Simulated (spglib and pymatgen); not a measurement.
A powder of La4Ni3O10 is tetragonal.

Simulated powder pattern, Mo Kα, λ = 0.71073 Å (kinematic, ideal powder, no thermal factors, no anomalous dispersion; the 18 strongest lines at most, above 1 %, up to 2θ = 45°):

```
2θ (°)  I/Imax (%)
------  ----------
10.63           12
11.65          9.3
14.67          100
14.91           65
16.85          8.8
18.97           28
20.47           12
21.15           41
24.40          8.1
25.42           13
25.84           43
29.60           14
30.08           13
33.62          9.7
33.73           13
35.80          7.7
40.06           11
41.80          8.7
```

### Question
Index the lines and give the lattice centring and cell parameters.

### Answer
Centring I, a = 3.873 Å, b = 3.873 Å, c = 28.006 Å, α = 90.00°, β = 90.00°, γ = 90.00°. Lines: 10.63° (101), 11.65° (008), 14.67° (107), 14.91° (110), 16.85° (109), 18.97° (118), 20.47° (0 0 14), 21.15° (200), 24.40° (1 0 15), 25.42° (1 1 14), 25.84° (217), 29.60° (2 0 14), 30.08° (220), 33.62° (307), 33.73° (310), 35.80° (318), 40.06° (327), 41.80° (2 1 23). The structure behind the pattern has space group I4/mmm (No. 139); the lines alone need not fix it.

Coordinates from mp-19298 of the Materials Project (computed, not measured). Analysis: spglib and pymatgen, 0.01 Å.
